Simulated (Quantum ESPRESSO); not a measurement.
Worked example: self-consistent single point of Si (R-3m, 2 atoms in the cell) in Quantum ESPRESSO.

Method: PBEsol, GBRV 1.5 ultrasoft (PBESOL) pseudopotentials (plane waves; Quantum ESPRESSO).

The change in words: lattice scaled by 0.98; ecutwfc: 40 Ry → 34 Ry; pseudopotentials: {Si: Si.upf} → {Si: si_pbesol_v1.uspp.F.UPF}; ecutrho: default → 170 Ry. Reference geometry:
```xyz
2
Lattice="0.0000 2.7074 2.7074 2.7074 0.0000 2.7074 2.7074 2.7074 0.0000" Properties=species:S:1:pos:R:3 pbc="T T T"
Si     0.0289     0.0289     0.0289
Si     1.3537     1.3537     1.3537
```

Reference input (self-consistent single point, DFT, PBEsol, plane waves, PseudoDojo standard norm-conserving (PBESOL) pseudopotentials): ecutwfc = 40 Ry; occupations = smearing; smearing = fd; degauss = 0.000734986 Ry; potentials = {Si: Si.upf}; K_POINTS = automatic 8 8 8 0 0 0; conv_thr = 1e-09 Ry; mixing_beta = 0.5. This run's input differs from it in these lines:

```diff
@@ -12,3 +12,4 @@
     ntyp = 1,
-    ecutwfc = 40,
+    ecutwfc = 34,
+    ecutrho = 170,
     occupations = 'smearing',
@@ -22,7 +23,7 @@
 ATOMIC_SPECIES
-Si    28.0850  Si.upf
+Si    28.0850  si_pbesol_v1.uspp.F.UPF
 CELL_PARAMETERS angstrom
-   0.000000000     2.707354000     2.707354000
-   2.707354000     0.000000000     2.707354000
-   2.707354000     2.707354000     0.000000000
+   0.000000000     2.653207000     2.653207000
+   2.653207000     0.000000000     2.653207000
+   2.653207000     2.653207000     0.000000000
 ATOMIC_POSITIONS crystal
```

The program printed (abridged):

```
     Self-consistent Calculation

     iteration #  1     ecut=    34.00 Ry     beta= 0.50

     Threshold (ethr) on eigenvalues was too large:
     Diagonalizing with lowered threshold

     total energy              =     -19.11348482 Ry
     estimated scf accuracy    <       0.06191046 Ry

     iteration #  2     ecut=    34.00 Ry     beta= 0.50

     total energy              =     -19.11301482 Ry
     estimated scf accuracy    <       0.00915946 Ry

     iteration #  3     ecut=    34.00 Ry     beta= 0.50

     total energy              =     -19.11360628 Ry
     estimated scf accuracy    <       0.00017323 Ry

   [... 2 blocks of this kind left out ...]

     iteration #  6     ecut=    34.00 Ry     beta= 0.50

     total energy              =     -19.11369346 Ry
     estimated scf accuracy    <          1.4E-09 Ry

     iteration #  7     ecut=    34.00 Ry     beta= 0.50
     End of self-consistent calculation

     the Fermi energy is     7.1541 ev

!    total energy              =     -19.11369346 Ry
     estimated scf accuracy    <          8.3E-11 Ry
     smearing contrib. (-TS)   =      -0.00000000 Ry
     internal energy E=F+TS    =     -19.11369346 Ry

     convergence has been achieved in   7 iterations

     Forces acting on atoms (cartesian axes, Ry/au):

     atom    1 type  1   force =    -0.01838089   -0.01838089   -0.01838089
     atom    2 type  1   force =     0.01838089    0.01838089    0.01838089

     Total force =     0.045024     Total SCF correction =     0.000000

          total   stress  (Ry/bohr**3)                   (kbar)     P=       77.66
   0.00052794   0.00011509   0.00011509           77.66       16.93       16.93
   0.00011509   0.00052794   0.00011509           16.93       77.66       16.93
   0.00011509   0.00011509   0.00052794           16.93       16.93       77.66

   JOB DONE.
```

The run converged in 7 iterations. Against the reference run the pressure goes from 0.97 to 7.77 GPa, the largest force goes from 0.737 to 0.819 eV/Å and the gap on the mesh goes from 0.342 to 0.240 eV. The full log also holds: “c_bands:  1 eigenvalues not converged”.

The starting cell has typed, rounded lattice constants, without a prior relaxation at this level. Its lattice was rescaled by up to half a per cent. One atom was moved a little off its site on purpose. For this run, on top of that: lattice scaled by 0.98.
